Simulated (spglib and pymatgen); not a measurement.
**LaTiGe in P4/nmm**

Space group P4/nmm, origin choice 1 (No. 129); a = b = 4.1590 Å, c = 8.2804 Å, α = β = γ = 90.00°

| atom | site | symmetry | x | y | z |
|---|---|---|---|---|---|
| La | 2c | 4mm | 0.0000 | 0.5000 | 0.3499 |
| Ti | 2a | -4m2 | 0.0000 | 0.0000 | 0.0000 |
| Ge | 2c | 4mm | 0.5000 | 0.0000 | 0.2123 |

All Ti atoms are moved by 0.15 Å along [010], the rest is kept.

Q: Give the symmetry of the changed crystal and its independent sites.

A: Orthorhombic, point group mm2 (order 4, from 16), Pearson symbol oP6. Sites in one of the equivalent settings:

Space group Pmn2₁ (No. 31); a = c = 4.159 Å, b = 8.280 Å, α = β = γ = 90.00°

```csv
atom,site,symmetry,x,y,z
La,2a,m..,0.5000,0.3499,0.0000
Ti,2a,m..,0.0000,0.0000,0.0361
Ge,2a,m..,0.0000,0.2123,0.5000
```

Coordinates from mp-20756 of the Materials Project (computed, not measured). Worked out with spglib and pymatgen to 0.01 Å.
